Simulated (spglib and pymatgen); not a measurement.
This cell was written in a non-standard basis with a shifted origin.

```yaml
crystal:
  lattice:
    - [-1.07233, 0.74833, -2.47739]
    - [6.74009, -2.22213, -2.00487]
    - [-6.29691, -0.48355, 2.57954]
  atoms:
    - { symbol: Al, position: [0.46828, 0.11125, 0.12928] }
    - { symbol: Al, position: [0.80161, 0.77792, 0.13292] }
    - { symbol: Zn, position: [0.13495, 0.44458, 0.13110] }
```

Q: What is the symmetry of this crystal? Give space group, standard cell and sites.

A: Trigonal, point group -3m, Pearson symbol hP3; the primitive cell holds 3 atoms. Sites, in one of the equivalent choices of origin:

Space group P-3m1 (No. 164); a = b = 2.801 Å, c = 6.822 Å, α = β = 90.00°, γ = 120.00°

| atom | site | symmetry | x | y | z |
|---|---|---|---|---|---|
| Al | 2d | 3m. | 0.3333 | 0.6667 | 0.3315 |
| Zn | 1a | -3m. | 0.0000 | 0.0000 | 0.0000 |

Structure: Materials Project mp-1206713, relaxed with DFT. Worked out with spglib and pymatgen to 0.01 Å.
